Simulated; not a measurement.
The size of the site moment on metal in a series of structures.

Cell A: MnO (R-3m), 4 atoms in the cell; moments up on 1 and down on 1 atoms, k-point mesh 12×12×12 on the run's own vectors.
```
MnO
1.0
   -1.59136     2.75631     0.00000
   -3.18271     0.00000     0.00000
   -1.59136     0.91877     4.96262
Mn O
2 2
Direct
  0.00000   0.00000   0.00000
  0.50000   0.50000   0.50000
  0.25000   0.25000   0.25000
  0.75000   0.75000   0.75000
```
Directions of the spins with PBE, in the order of the atoms (0 for none): + - 0 0.

Cell B: FeO (R-3m), 4 atoms in the cell; metallic (partly filled levels) with PBE; moments up on 1 and down on 1 atoms, k-point mesh 14×14×14 on the run's own vectors.
```
FeO
1.0
   -1.43243     2.48103     0.00000
   -2.86485     0.00000     0.00000
   -1.43243     0.82701     5.46261
Fe O
2 2
Cartesian
 -2.86485   3.30804   5.46261
 -2.86485   1.65402   2.73130
 -4.29728   2.48103   4.09695
 -1.43243   0.82701   1.36565
```
Directions of the spins with PBE, in the order of the atoms (0 for none): + - 0 0.

Cell C: CoO (R-3m), 4 atoms in the cell; metallic (partly filled levels) with PBE; moments up on 1 and down on 1 atoms, k-point mesh 14×14×14 on the run's own vectors.
```
CELL_PARAMETERS angstrom
     -1.41346     2.44819     0.00000
     -2.82693     0.00000     0.00000
     -1.41346     0.81606     5.33779
ATOMIC_POSITIONS crystal
  Co 0.00000 0.00000 0.00000
  Co 0.50000 0.50000 0.50000
  O  0.25000 0.25000 0.25000
  O  0.75000 0.75000 0.75000
```
Directions of the spins with PBE, in the order of the atoms (0 for none): + - 0 0.

All numbers come from an electronic-structure code, plane waves with PAW, the program's default PAW set, cutoff 420 eV, 500 eV for r2SCAN. The structures are at rest with PBE; other levels are single points on them. Neutral cells; Fermi-Dirac smearing of at most 0.05 eV in the solids, energies taken to zero width. The lattices are those relaxed with PBE, so at other levels the solids can be strained, which adds to the spread. No Hubbard U is applied. Spin states are those reached from the starting moments, not proven ground states. A dispersion term ran beside these levels; it doesn't touch the electrons. Spin density integrated in a sphere around each atom; mean over the atoms, with the range where they differ.

**Question.** Predict the size of the site moment on metal (μB) of each cell with PBE.

**Answer.** 
```tsv
cell	PBE
A	4.04
B	3.27
C	2.34
```

With PBE the value is lowest for C and highest for A.

**Question.** How do the other levels compare?

**Answer.** 
```
cell  r2SCAN
----  ------
A       4.19
B       3.44
C       2.49
```

With r2SCAN the value is lowest for C and highest for A.
